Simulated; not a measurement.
Input:

Input for the program:
```yaml
crystal:
  periodic: [false, false, false]
  atoms:
    - {symbol: Si, position_ang: [-0.00000000, -0.00000000, -0.63346213]}
    - {symbol: F, position_ang: [0.00000000, 0.00000000, 0.98538554]}
basis:
  gaussian:
    orbitals: def2-TZVP
hamiltonian:
  xc: {name: r2SCAN}
magnetization: {spin_polarized: true, initial_magnetization: 1}
relax: {f_tol: 0.003, max_steps: 100}
```

Question: What final total energy does it print?

Answer: -389.29218 Eh (r2SCAN/def2-TZVP). The basis has 68 functions.
